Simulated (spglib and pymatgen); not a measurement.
```
CELL_PARAMETERS angstrom
      6.18934    -3.55066     0.00000
      6.18934     3.55066     0.00000
     -0.25132     0.00000     6.30760
ATOMIC_POSITIONS crystal
  Rb 0.66582 0.66582 0.24519
  Rb 0.33418 0.33418 0.75481
  Cr 0.00000 0.00000 0.50000
  Cr 0.00000 0.00000 0.00000
  Cl 0.31769 0.84241 0.78015
  Cl 0.68231 0.15759 0.21985
  Cl 0.15759 0.68231 0.21985
  Cl 0.84241 0.31769 0.78015
  Cl 0.83679 0.83679 0.69046
  Cl 0.16321 0.16321 0.30954
```

Task: Write the same structure as an XYZ file.

Result: 
```xyz
10
Lattice="6.1893 -3.5507 0.0000 6.1893 3.5507 0.0000 -0.2513 0.0000 6.3076" Properties=species:S:1:pos:R:3 pbc="T T T"
Rb     8.1804     0.0000     1.5466
Rb     3.9470     0.0000     4.7610
Cr    -0.1257     0.0000     3.1538
Cr     0.0000     0.0000     0.0000
Cl     6.9842     1.8631     4.9209
Cl     5.1432    -1.8631     1.3867
Cl     5.1432     1.8631     1.3867
Cl     6.9842    -1.8631     4.9209
Cl    10.1848     0.0000     4.3551
Cl     1.9425     0.0000     1.9525
```

The structure is the DFT-relaxed one (GGA, GGA+U or r2SCAN) of Materials Project entry mp-568887. Analysis: spglib and pymatgen, 0.01 Å.
